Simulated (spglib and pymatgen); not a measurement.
```cif
data_As24Ce2Os8
_chemical_formula_sum 'Ce2 As24 Os8'
_space_group_name_H-M_alt 'Im-3'
_space_group_IT_number 204
_space_group_name_Hall '-I 2 2 3'
_cell_length_a 8.55755
_cell_length_b 8.55755
_cell_length_c 8.55755
_cell_angle_alpha 90.000
_cell_angle_beta 90.000
_cell_angle_gamma 90.000
loop_
_atom_site_label
_atom_site_type_symbol
_atom_site_symmetry_multiplicity
_atom_site_Wyckoff_symbol
_atom_site_fract_x
_atom_site_fract_y
_atom_site_fract_z
_atom_site_occupancy
Ce1 Ce 2 a 0.00000 0.00000 0.00000 1
As1 As 24 g 0.00000 0.14862 0.34721 1
Os1 Os 8 c 0.25000 0.25000 0.25000 1
```

Problem. Which lines does a powder of this crystal give with neutron radiation (λ = 1.5401 Å)?

Solution. Simulated powder pattern, neutron, λ = 1.5401 Å (kinematic, ideal powder, no thermal factors, coherent scattering alone; the 30 strongest lines at most, above 1 %, up to 2θ = 90°):

```json
[
 {"2θ (°)": "14.62", "d (Å)": "6.051", "I/Imax (%)": "1.5", "hkl": "(110)"},
 {"2θ (°)": "20.74", "d (Å)": "4.279", "I/Imax (%)": "24", "hkl": "(200)"},
 {"2θ (°)": "25.47", "d (Å)": "3.494", "I/Imax (%)": "2.1", "hkl": "(211)"},
 {"2θ (°)": "29.49", "d (Å)": "3.026", "I/Imax (%)": "35", "hkl": "(220)"},
 {"2θ (°)": "33.06", "d (Å)": "2.706", "I/Imax (%)": "100", "hkl": "(310)+(301)"},
 {"2θ (°)": "36.33", "d (Å)": "2.470", "I/Imax (%)": "13", "hkl": "(222)"},
 {"2θ (°)": "39.35", "d (Å)": "2.287", "I/Imax (%)": "41", "hkl": "(321)+(312)"},
 {"2θ (°)": "42.19", "d (Å)": "2.139", "I/Imax (%)": "8.2", "hkl": "(400)"},
 {"2θ (°)": "44.89", "d (Å)": "2.017", "I/Imax (%)": "5.3", "hkl": "(330)+(411)"},
 {"2θ (°)": "47.46", "d (Å)": "1.914", "I/Imax (%)": "96", "hkl": "(402)+(420)"},
 {"2θ (°)": "49.93", "d (Å)": "1.824", "I/Imax (%)": "7.8", "hkl": "(332)"},
 {"2θ (°)": "52.31", "d (Å)": "1.747", "I/Imax (%)": "90", "hkl": "(422)"},
 {"2θ (°)": "54.62", "d (Å)": "1.678", "I/Imax (%)": "64", "hkl": "(413)+(431)"},
 {"2θ (°)": "59.06", "d (Å)": "1.562", "I/Imax (%)": "1.3", "hkl": "(521)+(512)"},
 {"2θ (°)": "61.20", "d (Å)": "1.513", "I/Imax (%)": "4.3", "hkl": "(440)"},
 {"2θ (°)": "63.30", "d (Å)": "1.468", "I/Imax (%)": "20", "hkl": "(503)+(433)"},
 {"2θ (°)": "65.35", "d (Å)": "1.426", "I/Imax (%)": "4.9", "hkl": "(600)+(442)"},
 {"2θ (°)": "67.38", "d (Å)": "1.388", "I/Imax (%)": "2.6", "hkl": "(532)+(611)"},
 {"2θ (°)": "69.38", "d (Å)": "1.353", "I/Imax (%)": "43", "hkl": "(620)+(602)"},
 {"2θ (°)": "71.35", "d (Å)": "1.320", "I/Imax (%)": "4.3", "hkl": "(541)+(514)"},
 {"2θ (°)": "73.30", "d (Å)": "1.290", "I/Imax (%)": "32", "hkl": "(622)"},
 {"2θ (°)": "75.22", "d (Å)": "1.262", "I/Imax (%)": "38", "hkl": "(631)+(613)"},
 {"2θ (°)": "77.13", "d (Å)": "1.235", "I/Imax (%)": "41", "hkl": "(444)"},
 {"2θ (°)": "79.03", "d (Å)": "1.210", "I/Imax (%)": "12", "hkl": "(534)+(543)"},
 {"2θ (°)": "80.92", "d (Å)": "1.187", "I/Imax (%)": "36", "hkl": "(604)+(640)"},
 {"2θ (°)": "82.79", "d (Å)": "1.165", "I/Imax (%)": "8.5", "hkl": "(633)+(721)"},
 {"2θ (°)": "84.66", "d (Å)": "1.144", "I/Imax (%)": "21", "hkl": "(642)+(624)"},
 {"2θ (°)": "86.52", "d (Å)": "1.124", "I/Imax (%)": "37", "hkl": "(703)+(730)"}
]
```

Structure: Materials Project mp-1189855, relaxed with DFT. Worked out with spglib and pymatgen to 0.01 Å.
